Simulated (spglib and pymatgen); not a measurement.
Simulated powder pattern, Fe Kα, λ = 1.93735 Å (kinematic, ideal powder, no thermal factors, no anomalous dispersion; the 14 strongest lines at most, above 1 %, up to 2θ = 90°):

```json
[
 {"2θ (°)": "19.17", "I/Imax (%)": "23"},
 {"2θ (°)": "33.53", "I/Imax (%)": "6.5"},
 {"2θ (°)": "38.91", "I/Imax (%)": "13"},
 {"2θ (°)": "43.72", "I/Imax (%)": "100"},
 {"2θ (°)": "48.15", "I/Imax (%)": "63"},
 {"2θ (°)": "56.20", "I/Imax (%)": "1.3"},
 {"2θ (°)": "59.95", "I/Imax (%)": "6.0"},
 {"2θ (°)": "67.05", "I/Imax (%)": "3.5"},
 {"2θ (°)": "70.46", "I/Imax (%)": "12"},
 {"2θ (°)": "73.80", "I/Imax (%)": "23"},
 {"2θ (°)": "77.09", "I/Imax (%)": "33"},
 {"2θ (°)": "83.54", "I/Imax (%)": "17"},
 {"2θ (°)": "86.73", "I/Imax (%)": "3.3"}
]
```

Problem. To which candidate does the pattern belong?
A. NaLu(Pd3O4)2, Pm-3 (No. 200), a = b = c = 5.8168 Å, α = β = γ = 90.00°
B. NaTb(Pd3O4)2, Pm-3 (No. 200), a = b = c = 5.8351 Å, α = β = γ = 90.00°
C. NaHo(Pd3O4)2, Pm-3 (No. 200), a = b = c = 5.7510 Å, α = β = γ = 90.00°
D. NaTm(Pd3O4)2, Pm-3 (No. 200), a = b = c = 5.7446 Å, α = β = γ = 90.00°

Solution. A, NaLu(Pd3O4)2, Pm-3 (No. 200), a = b = c = 5.8168 Å, α = β = γ = 90.00°

Other candidates: NaTm(Pd3O4)2, DFT-relaxed, Materials Project mp-1209959; NaHo(Pd3O4)2, DFT-relaxed, Materials Project mp-1209969; NaTb(Pd3O4)2, DFT-relaxed, Materials Project mp-1209956.

The structure is the DFT-relaxed one (GGA, GGA+U or r2SCAN) of Materials Project entry mp-6533. Analysis: spglib and pymatgen, 0.01 Å.
